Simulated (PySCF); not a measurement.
Gas-phase reaction: 2 SiHCl3 + SiH4 ⇌ 3 SiH2 + 6 Cl

Method: PySCF energies plus ideal-gas RRHO corrections (1 bar). 'Table' is the NASA 1993 thermochemical table (part measured, part estimated). † marks an energy on the PBE0/def2-TZVP geometry and frequencies. Open shells (unrestricted): Cl (multiplicity 2); the rest are closed-shell singlets. Spin-orbit splitting is ignored; it lowers the true energy and changes the entropy of Cl. The table's entry may be an old estimate for SiHCl3, SiH2 (not checked at source).

LDA/def2-TZVP† gives ΔH°(298 K) = 2848.3 kJ.

Q: What does PBE0/def2-SVP† give, and where does the table lie?

A: PBE0/def2-SVP†: 2456.9 kJ. Table: 2422.0 kJ.
